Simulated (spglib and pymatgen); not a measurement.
Space group Aea2 (No. 41); a = 33.508 Å, b = 5.516 Å, c = 5.428 Å, α = 90.00°, β = 90.00°, γ = 90.00°

```tsv
atom	site	symmetry	x	y	z
Ti	4a	..2	0.0000	0.0000	0.4896
Ti	8b	1	0.3710	0.0129	0.0020
Bi	8b	1	0.2882	0.4830	0.0031
Bi	8b	1	0.4336	0.0766	0.4938
O	8b	1	0.0004	0.2551	0.2627
O	8b	1	0.3175	0.0169	0.0079
O	8b	1	0.2500	0.2438	0.2552
O	8b	1	0.1171	0.2379	0.2434
O	8b	1	0.0595	0.4794	0.0071
O	8b	1	0.3831	0.2389	0.2620
```

Primitive lattice vectors (Å):
```
33.5080   0.0000   0.0000
 0.0000   2.7578   2.7141
 0.0000  -2.7578   2.7141
```

Give the reciprocal lattice vectors (with 2π) and the volume of the Brillouin zone.

rows in 1/Å:
```
 0.1875   0.0000   0.0000
 0.0000   1.1392   1.1575
 0.0000  -1.1392   1.1575
```

Zone volume 0.4945 Å⁻³.

How many irreducible k-points remain of a Γ-centred 2×12×12 mesh, with time reversal?

86 of 288.

Structure: Materials Project mp-622198, relaxed with DFT. Analysis: spglib and pymatgen, 0.01 Å.
